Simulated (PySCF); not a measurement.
Gas-phase reaction: 4 C3H6 (propylene) + 6 H ⇌ 3 C4H10 (n-butane)

Computed with PySCF (xtb for GFN2) and rigid-rotor harmonic-oscillator thermochemistry at 1 bar. The comparison is the NASA 1993 polynomial table, which mixes measured and estimated data. † marks an energy on the PBE0/def2-TZVP geometry and frequencies; other levels use their own. MP2 freezes the core. Open shells (unrestricted): H (multiplicity 2); the rest are closed-shell singlets. GFN2 has no spin-polarisation term. MP2 isn't extrapolated to the basis-set limit.

MP2/def2-TZVPP† gives ΔH°(298 K) = -1720.6 kJ.

Q: What does GFN2-xTB give, and where does the table lie?

A: GFN2-xTB: -2100.4 kJ. Table: -1764.2 kJ.
